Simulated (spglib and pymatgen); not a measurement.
Space group Pm-3n (No. 223); a = b = c = 4.7643 Å, α = β = γ = 90.00°

```tsv
atom	site	symmetry	x	y	z
V	6c	-4m.2	0.0000	0.5000	0.2500
Ga	2a	m-3.	0.0000	0.0000	0.0000
```

Q: What layers does a cut along (001) meet, and what is the surface unit cell?

A: Surface mesh 4.764 Å × 4.764 Å, angle 90.0°, area 22.70 Å². The stacking repeats (up to a lateral shift) every 4.764 Å. Layers (atoms within 0.1 Å grouped), per mesh:

```csv
layer,height (Å),atoms,gap to next (Å)
1,0.00,Ga V2,1.19
2,1.19,V,1.19
3,2.38,Ga V2,1.19
4,3.57,V,1.19
```

Coordinates from mp-22568 of the Materials Project (computed, not measured). Worked out with spglib and pymatgen to 0.01 Å.
